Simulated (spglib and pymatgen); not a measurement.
# MgV2O6: a form to analyse

```
MgV2O6
1.0
    4.64657    -1.73600     0.00000
    4.64657     1.73600     0.00000
   -2.57758     0.00000     6.20672
Mg V O
1 2 6
Cartesian
 -1.28879   0.00000   3.10336
  1.37559   0.00000   0.95323
  5.33996   0.00000   5.25349
  6.26484   0.00000   0.38991
  0.45072   0.00000   5.81681
  6.96581   0.00000   4.84664
 -0.25025   0.00000   1.36008
  2.22391   0.00000   2.40498
  4.49164   0.00000   3.80174
```

Q: Compute the reciprocal basis b1, b2, b3 (a_i·b_j = 2π δ_ij).

A: rows in 1/Å:
```
 0.6761  -1.8097   0.2808
 0.6761   1.8097   0.2808
 0.0000   0.0000   1.0123
```

Zone volume 2.477 Å⁻³.

Q: How many irreducible k-points remain of a Γ-centred 7×7×4 mesh, with time reversal?

A: 60 of 196.

The structure is the DFT-relaxed one (GGA, GGA+U or r2SCAN) of Materials Project entry mp-1176494. (spglib and pymatgen; tolerance 0.01 Å.)
